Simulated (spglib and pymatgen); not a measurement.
**Ba2S3 in I4₁md**

Space group I4₁md (No. 109); a = 6.0946 Å, b = 6.0946 Å, c = 16.1511 Å, α = 90.00°, β = 90.00°, γ = 90.00°

```
atom  site  symmetry       x       y       z
----  ----  --------  ------  ------  ------
Ba      4a      2mm.  0.0000  0.0000  0.2044
Ba      4a      2mm.  0.0000  0.0000  0.7995
S       8b       .m.  0.1730  0.0000  0.3920
S       4a      2mm.  0.0000  0.0000  0.9992
```

Question: Do the factor-group analysis of the Γ-point phonons.

Answer: Point group 4mm, 10 atoms in the primitive cell, 30 modes. Γ = 5A1 + A2 + 5B1 + B2 + 9E. Acoustic: A1 + E. IR active: 4A1 + 8E. Raman active: 4A1 + 5B1 + B2 + 8E. Silent: A2. (Labels as in phonopy's character tables, standard setting.)

Coordinates from mp-28978 of the Materials Project (computed, not measured). By spglib and pymatgen, symprec 0.01 Å.
